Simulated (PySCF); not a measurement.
# Worked example: chemical shift, span and skew from a shielding tensor

C4H6ClF, SMILES C[C@H](F)C(Cl)=C. Atoms are numbered in the order given.

```xyz
12

C      1.5484    -0.3998     0.9163
C      0.5885     0.0271     0.1023
Cl     0.6917     1.5606    -0.7145
C     -0.6808    -0.7312    -0.2208
C     -1.9322    -0.0484     0.3041
F     -0.5912    -1.9936     0.3378
H      1.4397    -1.3741     1.3965
H      2.4413     0.1992     1.1060
H     -0.7383    -0.8535    -1.3175
H     -1.8712     0.0436     1.3990
H     -2.0328     0.9553    -0.1320
H     -2.8196    -0.6432     0.0430
```
Charge 0, spin multiplicity 1.

The structure is a stationary point at ωB97X-D3(BJ)/def2-SVP. The structure was generated by enumeration; whether it is a known compound was not checked. The values are those of a single conformer.

GIAO shieldings from PySCF with PBE/pcSseg-1, non-relativistic, no solvent. The symmetric part of the tensor of C1 has the principal values -37.3, 79.7, 156.8 ppm. The same nucleus in TMS has σ = 182.0 ppm at this level (PySCF, at its B3LYP-D3(BJ)/def2-TZVP geometry). Without spin–orbit terms, shifts of atoms bonded to Cl or Br come out too high.

Problem. Work out the isotropic shielding, the ¹³C shift against TMS, the span and the skew.

Solution. 
σ(iso) = (σ11 + σ22 + σ33)/3 = 66.4 ppm. δ = σ(ref) − σ(iso) = 182.0 − (66.4) = 115.6 ppm.
Span Ω = σ33 − σ11 = 194.1 ppm. Skew κ = 3(σ(iso) − σ22)/Ω = -0.21. Tumbling in solution averages the tensor to δ; in a static solid the shielding alone would spread this spin-1/2 line over Ω.
